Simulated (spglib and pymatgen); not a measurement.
Space group Amm2 (No. 38); a = 8.756 Å, b = 5.420 Å, c = 9.201 Å, α = β = γ = 90.00°

```csv
atom,site,symmetry,x,y,z
Tb,4c,.m.,0.1958,0.0000,0.6662
Tb,4c,.m.,0.3244,0.0000,0.3311
Al,4c,.m.,0.2639,0.0000,0.0051
Al,4d,m..,0.0000,0.2472,0.4135
Fe,2a,mm2,0.0000,0.0000,0.1673
Fe,4e,m..,0.5000,0.2645,0.0872
Fe,2b,mm2,0.5000,0.5000,0.3276
```

Q: Describe the stacking of atomic layers parallel to (100) and the surface mesh of an ideal cut.

A: Surface mesh 5.339 Å × 5.339 Å, angle 119.0°, area 24.93 Å². The stacking repeats (up to a lateral shift) every 8.756 Å. Layers (atoms within 0.1 Å grouped), per mesh:

| layer | height (Å) | atoms | gap to next (Å) |
|---|---|---|---|
| 1 | 0.00 | Al2 Fe | 1.71 |
| 2 | 1.71 | Tb | 0.60 |
| 3 | 2.31 | Al | 0.53 |
| 4 | 2.84 | Tb | 1.54 |
| 5 | 4.38 | Fe3 | 1.54 |
| 6 | 5.92 | Tb | 0.53 |
| 7 | 6.45 | Al | 0.60 |
| 8 | 7.04 | Tb | 1.71 |

The structure is the DFT-relaxed one (GGA, GGA+U or r2SCAN) of Materials Project entry mp-1217609. Worked out with spglib and pymatgen to 0.01 Å.
